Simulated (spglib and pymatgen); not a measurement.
Simulated powder pattern, Cu Kα1, λ = 1.54056 Å (kinematic, ideal powder, no thermal factors, no anomalous dispersion; the 14 strongest lines at most, above 1 %, up to 2θ = 90°):

| 2θ (°) | I/Imax (%) |
|---|---|
| 19.79 | 21 |
| 22.12 | 43 |
| 23.60 | 100 |
| 29.24 | 8.0 |
| 30.72 | 18 |
| 32.24 | 11 |
| 34.96 | 11 |
| 38.78 | 8.3 |
| 39.42 | 26 |
| 39.88 | 29 |
| 40.19 | 9.1 |
| 41.46 | 16 |
| 47.77 | 7.7 |
| 49.78 | 7.9 |

Task: Which structure gives this pattern?
A. GePdS3, C2/m (No. 12), a = 14.7606 Å, b = 3.4715 Å, c = 9.3212 Å, α = γ = 90.00°, β = 107.21°
B. Bi2S2O, P4/nmm, origin choice 1 (No. 129), a = b = 3.9541 Å, c = 14.0506 Å, α = β = γ = 90.00°
C. PdSO4, C2/c (No. 15), a = 7.6704 Å, b = 5.5487 Å, c = 7.8410 Å, α = γ = 90.00°, β = 97.18°
D. Tl2Pd3S2, R-3m, hexagonal axes (No. 166), a = b = 5.8954 Å, c = 14.1321 Å, α = β = 90.00°, γ = 120.00°

Result: C, PdSO4, C2/c (No. 15), a = 7.6704 Å, b = 5.5487 Å, c = 7.8410 Å, α = γ = 90.00°, β = 97.18°

Other candidates: Bi2S2O, DFT-relaxed, Materials Project mp-1078366; Tl2Pd3S2, DFT-relaxed, Materials Project mp-1077950; GePdS3, DFT-relaxed, Materials Project mp-541785.

Structure: Materials Project mp-28952, relaxed with DFT. Analysis: spglib and pymatgen, 0.01 Å.
